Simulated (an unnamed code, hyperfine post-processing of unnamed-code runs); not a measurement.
# From spin density to shift: 119Sn in Li4Co3SnP4O16

A spin-polarised calculation (DFT, PBEsol+U, plane-wave PAW, default files (PAW set soft_2), collinear spin, scalar-relativistic; the unnamed code) with all Co moments parallel (S = 1.5 each) puts a spin density ρ↑ − ρ↓ of 0.4412 e/Å³, counted along the moments, at one Sn nucleus (4 Co through links of 117 to 122° (4)). Take g = 2, spin-only moments and Θ = 0 K (a pure Curie law); γ/2π of 119Sn is -15.9660 MHz/T.

**Task.** Find the contact field, the hyperfine constant and the contact shift at 330 K and 290 K, supposing that the crystal is a paramagnet with these local moments at both.

1. A spin density ρ_s carries a moment density μB ρ_s, and the contact field is B_c = (2μ₀/3) μB ρ_s. For 1 e/Å³ that is 7.769 T, so B_c = 3.428 T.

2. With H = A S·I summed over the ions, A = γB_c/(2πS) = -15.9660 × 3.428 / 1.5 = -36.5 MHz.

3. In a field B0 the paramagnet reaches only a fraction of saturation, M/M_sat = g μB (S + 1) B0 / [3 k_B (T − Θ)]. At 330 K this is 3.3925e-03 per tesla, or 3.19 % at 9.4 T.

4. The shift is that fraction of B_c over B0, so B0 drops out: δ = 3.428 × 3.3925e-03 × 10⁶ = 11600 ppm at 330 K.

5. At 290 K it scales by (330 − Θ)/(290 − Θ) = 1.138, to 13200 ppm.

6. The sign says that the spin at the nucleus is parallel to the Co moments, as where half-filled orbitals delocalise onto the site. Over this level and the 1 other of the session's ladder with the same moment and an open gap (any hybrids aside), the field runs from 3.43 to 4.57 T. Spin flips in this cell gave a rough Θ of -118 K, not relied on, which would scale the first shift by 0.74. Orbital and pseudocontact parts are not included.

Measured cost of this study's runs, whether or not they are used above (unnamed code, Li4Co3SnP4O16, 28 atoms, cutoff 420 eV), all on 4 threads of Intel Xeon Platinum 8375C at 2.90GHz (Ice Lake), shared host:

| run | level | k-mesh | runs | wall time |
| --- | --- | --- | --- | --- |
| relaxation of atoms and fields at the nuclei | PBEsol+U, spin-polarised | 4×3×2 | 1 | 5.7 min |
| SCF and fields at the nuclei | PBEsol+U, spin-polarised | 4×4×2 | 4 | 91 s to 2 min each |
| SCF and fields at the nuclei | PBEsol, spin-polarised | 4×4×2 | 1 | 60 s |
| SCF and fields at the nuclei | LDA+U, spin-polarised | 4×4×2 | 1 | 83 s |

[Hosts, paths, dates, database ids (printed as entryN), source tags and the programs' standing remarks are cut or masked in the printed files.]
